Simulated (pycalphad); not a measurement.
Phase fractions of Cu-8.759Cr (wt.%)

All values are pycalphad results on the COST 507 light-alloy database (1999) (1 atm), not direct measurements. These are 1990s assessments: newer ones move some temperatures and phases. Amounts are mole fractions of atoms. Kinetics are ignored, which matters at the lower temperatures.

| T (K) | LIQUID | BCC_A2 | FCC_A1 |
|---|---|---|---|
| 1700 | 1.000 | - | - |
| 1600 | 0.958 | 0.042 | - |
| 1500 | 0.931 | 0.069 | - |
| 1400 | [?] | [?] | - |
| 1300 | - | 0.100 | 0.900 |
| 1200 | - | 0.103 | 0.897 |
| 1100 | - | [?] | [?] |
| 1000 | - | 0.105 | 0.895 |
| 900 | - | 0.105 | 0.895 |
| 800 | - | 0.105 | 0.895 |
| 700 | - | 0.105 | 0.895 |
| 600 | - | 0.105 | 0.895 |
| 500 | - | 0.105 | 0.895 |

Problem. Fill in the missing entries.

Solution. 
- 1400, LIQUID: 0.917
- 1400, BCC_A2: 0.083
- 1100, BCC_A2: 0.104
- 1100, FCC_A1: 0.896

FCC_A1 is fcc; BCC_A2 is bcc.
